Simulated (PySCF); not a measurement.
Gas-phase reaction: 3 C2H6 + 2 C3H6 (cyclic) → 3 C4H10 (isobutane)

Computed with PySCF and rigid-rotor harmonic-oscillator thermochemistry at 1 bar. 'Table' is the NASA 1993 thermochemical table (part measured, part estimated). † marks an energy on the PBE0/def2-TZVP geometry and frequencies; other levels use their own. 6-31G* has spherical d functions here. All species are closed-shell singlets. B3LYP is the form with VWN-RPA correlation. The harmonic model lacks anharmonicity and excited electronic states, which grow with temperature; levels with a mode under 35 cm⁻¹ are left out. Internal rotation in C2H6, C4H10 (isobutane) is treated as a harmonic vibration of one conformer, which makes the entropy rough.

| level | ΔH°(298 K), kJ | minus table | ΔG°(1400 K), kJ |
|---|---|---|---|
| table | -260.0 | - | 100.1 |
| B3LYP/6-31G* | -233.1 | 26.9 | 134.2 |
| B3LYP/def2-TZVP† | -208.4 | 51.6 | 156.5 |
| HF/def2-TZVP† | -211.2 | 48.8 | 153.7 |
| PBE/def2-TZVP† | -216.7 | 43.3 | 148.3 |
| PBE0/def2-SVP† | -244.6 | 15.4 | 120.4 |
| PBE0/def2-TZVP | -229.0 | 31.0 | 135.9 |
| r2SCAN/def2-TZVP† | -242.1 | 17.9 | 122.9 |
| ωB97M-V/def2-TZVP† | -250.1 | 9.9 | 114.9 |
| ωB97X-V/def2-TZVP† | -248.8 | 11.2 | 116.2 |
